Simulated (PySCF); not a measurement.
Gas-phase reaction: H2SiNH + 2 F2 → SiF4.NH3

Energies from PySCF (xtb for GFN2), thermal terms from the rigid-rotor harmonic-oscillator model, ideal gas at 1 bar. † marks an energy on the PBE0/def2-TZVP geometry and frequencies; other levels use their own. All species are closed-shell singlets. B3LYP is the form with VWN-RPA correlation. Adducts (SiF4.NH3) have no counterpoise correction, and HF, PBE, BLYP, B3LYP and PBE0 lack dispersion. H2SiNH, SiF4.NH3: computed as isolated molecules; such fragments, hydroxides, amides, oligomers or adducts are transient or little studied in the gas. The harmonic model lacks anharmonicity and excited electronic states, which grow with temperature; levels with a mode under 35 cm⁻¹ are left out. Internal rotation in SiF4.NH3 is treated as a harmonic vibration of one conformer, which makes the entropy rough.

ΔH° and ΔS° at 298 K: B3LYP/def2-TZVP† -1780 kJ, -309 J/K; GFN2-xTB -1362 kJ, -289 J/K; HF/def2-TZVP† -1940 kJ, -309 J/K; PBE0/def2-SVP† -1775 kJ, -309 J/K; r2SCAN/def2-TZVP† -1827 kJ, -309 J/K; ωB97M-V/def2-TZVP† -1834 kJ, -309 J/K.

Q: With the heat capacities included, give log10 K (1 bar) at 500, 1000, 1400, 1600, 2500 K from B3LYP/def2-TZVP†, GFN2-xTB, HF/def2-TZVP†, PBE0/def2-SVP†, r2SCAN/def2-TZVP†, ωB97M-V/def2-TZVP†.

A: 
| T (K) | B3LYP/def2-TZVP† | GFN2-xTB | HF/def2-TZVP† | PBE0/def2-SVP† | r2SCAN/def2-TZVP† | ωB97M-V/def2-TZVP† |
|---|---|---|---|---|---|---|
| 500 | 169.8 | 127.2 | 186.5 | 169.3 | 174.7 | 175.5 |
| 1000 | 77.0 | 56.2 | 85.4 | 76.8 | 79.4 | 79.8 |
| 1400 | 50.6 | 36.1 | 56.5 | 50.4 | 52.3 | 52.6 |
| 1600 | 42.4 | 29.8 | 47.6 | 42.2 | 43.9 | 44.1 |
| 2500 | 21.7 | 14.0 | 25.1 | 21.6 | 22.7 | 22.8 |
